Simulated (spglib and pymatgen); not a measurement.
Simulated powder pattern, Cu Kα, λ = 1.54184 Å (kinematic, ideal powder, no thermal factors, no anomalous dispersion; the 14 strongest lines at most, above 1 %, up to 2θ = 90°):

```csv
2θ (°),I/Imax (%)
18.90,16
23.35,12
24.52,38
30.21,100
31.14,42
33.47,45
43.42,20
44.44,25
47.75,12
49.57,15
51.49,23
54.16,18
57.83,14
60.11,12
```

Question: Pick the candidate that matches the pattern.
A) HoScS3, Pna2₁ (No. 33), a = 6.9919 Å, b = 6.3700 Å, c = 9.5392 Å, α = β = γ = 90.00°
B) Ho3ScO6, R-3, hexagonal axes (No. 148), a = b = 9.3909 Å, c = 10.8930 Å, α = β = 90.00°, γ = 120.00°
C) Ho6WO12, R-3, hexagonal axes (No. 148), a = b = 10.0999 Å, c = 9.6220 Å, α = β = 90.00°, γ = 120.00°
D) LaScO3, Pnma (No. 62), a = 5.8035 Å, b = 8.1023 Å, c = 5.6851 Å, α = β = γ = 90.00°

Answer: B, Ho3ScO6, R-3, hexagonal axes (No. 148), a = b = 9.3909 Å, c = 10.8930 Å, α = β = 90.00°, γ = 120.00°

Other candidates: LaScO3, DFT-relaxed, Materials Project mp-31116; HoScS3, DFT-relaxed, Materials Project mp-1189393; Ho6WO12, DFT-relaxed, Materials Project mp-19065.

The structure is the DFT-relaxed one (GGA, GGA+U or r2SCAN) of Materials Project entry mp-13840. By spglib and pymatgen, symprec 0.01 Å.
